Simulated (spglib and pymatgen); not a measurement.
# PrScGe structure problem

```cif
data_Ge4Pr4Sc4
_chemical_formula_sum 'Pr4 Sc4 Ge4'
_space_group_name_H-M_alt 'I4/mmm'
_space_group_IT_number 139
_space_group_name_Hall '-I 4 2'
_cell_length_a 4.33780
_cell_length_b 4.33780
_cell_length_c 16.11944
_cell_angle_alpha 90.000
_cell_angle_beta 90.000
_cell_angle_gamma 90.000
loop_
_atom_site_label
_atom_site_type_symbol
_atom_site_symmetry_multiplicity
_atom_site_Wyckoff_symbol
_atom_site_fract_x
_atom_site_fract_y
_atom_site_fract_z
_atom_site_occupancy
Pr1 Pr 4 e 0.00000 0.00000 0.32291 1
Sc1 Sc 4 c 0.00000 0.50000 0.00000 1
Ge1 Ge 4 e 0.00000 0.00000 0.12090 1
```

**Question.** List the strongest reflections for Cu Kα1 radiation (λ = 1.54056 Å).

**Answer.** Simulated powder pattern, Cu Kα1, λ = 1.54056 Å (kinematic, ideal powder, no thermal factors, no anomalous dispersion; the 30 strongest lines at most, above 1 %, up to 2θ = 90°):

```json
[
 {"2θ (°)": "10.97", "I/Imax (%)": "15", "hkl": "(002)"},
 {"2θ (°)": "22.04", "I/Imax (%)": "12", "hkl": "(004)"},
 {"2θ (°)": "26.38", "I/Imax (%)": "58", "hkl": "(103)"},
 {"2θ (°)": "29.09", "I/Imax (%)": "84", "hkl": "(110)"},
 {"2θ (°)": "31.17", "I/Imax (%)": "78", "hkl": "(112)"},
 {"2θ (°)": "33.32", "I/Imax (%)": "27", "hkl": "(006)"},
 {"2θ (°)": "34.64", "I/Imax (%)": "100", "hkl": "(105)"},
 {"2θ (°)": "36.79", "I/Imax (%)": "75", "hkl": "(114)"},
 {"2θ (°)": "41.61", "I/Imax (%)": "74", "hkl": "(200)"},
 {"2θ (°)": "44.81", "I/Imax (%)": "9.9", "hkl": "(116)"},
 {"2θ (°)": "47.57", "I/Imax (%)": "6.9", "hkl": "(204)"},
 {"2θ (°)": "49.94", "I/Imax (%)": "20", "hkl": "(213)"},
 {"2θ (°)": "54.31", "I/Imax (%)": "26", "hkl": "(206)"},
 {"2θ (°)": "54.44", "I/Imax (%)": "8.0", "hkl": "(118)"},
 {"2θ (°)": "55.21", "I/Imax (%)": "52", "hkl": "(215)"},
 {"2θ (°)": "55.46", "I/Imax (%)": "31", "hkl": "(109)"},
 {"2θ (°)": "60.30", "I/Imax (%)": "24", "hkl": "(220)"},
 {"2θ (°)": "67.40", "I/Imax (%)": "15", "hkl": "(1 0 11)"},
 {"2θ (°)": "68.32", "I/Imax (%)": "15", "hkl": "(310)"},
 {"2θ (°)": "69.45", "I/Imax (%)": "14", "hkl": "(312)"},
 {"2θ (°)": "70.67", "I/Imax (%)": "11", "hkl": "(226)"},
 {"2θ (°)": "71.44", "I/Imax (%)": "12", "hkl": "(305)"},
 {"2θ (°)": "71.65", "I/Imax (%)": "28", "hkl": "(219)"},
 {"2θ (°)": "72.77", "I/Imax (%)": "19", "hkl": "(314)"},
 {"2θ (°)": "78.17", "I/Imax (%)": "4.2", "hkl": "(316)"},
 {"2θ (°)": "82.01", "I/Imax (%)": "4.9", "hkl": "(323)"},
 {"2θ (°)": "82.41", "I/Imax (%)": "17", "hkl": "(2 1 11)"},
 {"2θ (°)": "85.58", "I/Imax (%)": "4.4", "hkl": "(318)"},
 {"2θ (°)": "86.22", "I/Imax (%)": "15", "hkl": "(325)"},
 {"2θ (°)": "86.42", "I/Imax (%)": "8.7", "hkl": "(309)"}
]
```

Structure: Materials Project mp-4738, relaxed with DFT. (spglib and pymatgen; tolerance 0.01 Å.)
